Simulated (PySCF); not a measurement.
Gas-phase reaction: BF₃.H₂O ⇌ BH₂F + O + F₂

Energies from PySCF, thermal terms from the rigid-rotor harmonic-oscillator model, ideal gas at 1 bar. † marks an energy on the PBE0/def2-TZVP geometry and frequencies; other levels use their own. Open shells (unrestricted): O (multiplicity 3, electronic degeneracy 9); the rest are closed-shell singlets. Spin-orbit splitting is ignored; it lowers the true energy and changes the entropy of O. Adducts (BF₃.H₂O) have no counterpoise correction, and HF, PBE, BLYP, B3LYP and PBE0 lack dispersion. BF₃.H₂O, BH₂F: computed as isolated molecules; such fragments, hydroxides, amides, oligomers or adducts are transient or little studied in the gas. The harmonic model lacks anharmonicity and excited electronic states, which grow with temperature; levels with a mode under 35 cm⁻¹ are left out. Internal rotation in BF₃.H₂O is treated as a harmonic vibration of one conformer, which makes the entropy rough.

ΔH° and ΔS° at 298 K: HF/def2-TZVP† 1148 kJ, 266 J/K; M06-2X/def2-TZVP† 1373 kJ, 266 J/K; PBE/def2-SVP 1357 kJ, 272 J/K; PBE0/def2-QZVP† 1334 kJ, 266 J/K.

Task: With the heat capacities included, give log10 K (1 bar) at 800, 1000, 1400, 1800, 2000 K from HF/def2-TZVP†, M06-2X/def2-TZVP†, PBE/def2-SVP, PBE0/def2-QZVP†.

Result: 
```tsv
T (K)	HF/def2-TZVP†	M06-2X/def2-TZVP†	PBE/def2-SVP	PBE0/def2-QZVP†
800	-61.2	-75.9	-74.5	-73.3
1000	-46.3	-58.0	-56.8	-56.0
1400	-29.3	-37.6	-36.7	-36.2
1800	-19.8	-26.4	-25.6	-25.2
2000	-16.6	-22.4	-21.7	-21.4
```
